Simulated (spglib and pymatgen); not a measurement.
## Li2MnSnS4: a form to analyse

```
Li2MnSnS4
1.0
    6.44093     0.00000     0.00000
    0.00000     6.82269     0.00000
   -6.41213     0.00000     7.97526
Li Mn Sn S
4 2 2 8
Direct
  0.83725   0.66248   0.22837
  0.83725   0.33752   0.72837
  0.08341   0.16754   0.47765
  0.08341   0.83246   0.97765
  0.58200   0.82827   0.47500
  0.58200   0.17173   0.97500
  0.33385   0.32979   0.22761
  0.33385   0.67021   0.72761
  0.45670   0.66175   0.22730
  0.45670   0.33825   0.72730
  0.70192   0.16310   0.47431
  0.70192   0.83690   0.97431
  0.21277   0.16808   0.97982
  0.21277   0.83192   0.47982
  0.95717   0.32455   0.22504
  0.95717   0.67545   0.72504
```

Q: Compute the reciprocal basis b1, b2, b3 (a_i·b_j = 2π δ_ij).

A: rows in 1/Å:
```
0.9755  0.0000  0.7843
0.0000  0.9209  0.0000
0.0000  0.0000  0.7878
```

Zone volume 0.7078 Å⁻³.

Q: Reduce the Γ-centred 5×4×3 Monkhorst–Pack mesh by symmetry and time reversal: how many points are left?

A: 24 of 60.

Coordinates from mp-1105291 of the Materials Project (computed, not measured). Worked out with spglib and pymatgen to 0.01 Å.
